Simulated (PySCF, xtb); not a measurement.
Homolysis of single bonds, series Si F-Cl. All species are isolated molecules in the gas phase. Strings in code marks are SMILES.

Quantity: homolytic bond dissociation enthalpy at 298 K (no spin–orbit term), in kJ/mol. Enthalpy corrections at 298 K come from GFN2-xTB frequencies (xtb).

A: F–Si bond of `F[Si](F)(F)Cl`, giving `F[Si](F)Cl` and `[F]`
B: Si–Cl bond of `F[Si](F)(F)Cl`, giving `F[Si](F)F` and `[Cl]`
C: F–Si bond of `F[Si](F)(F)F`, giving `F[Si](F)F` and `[F]`

### Question
Order them by homolytic bond dissociation enthalpy at 298 K (no spin–orbit term) (lowest first) at the level PBE-D3(BJ)/def2-TZVP // B3LYP-D3(BJ)/def2-TZVP (PySCF).

### Answer
B (482.2 kJ/mol), A (657.4 kJ/mol), C (668.0 kJ/mol)
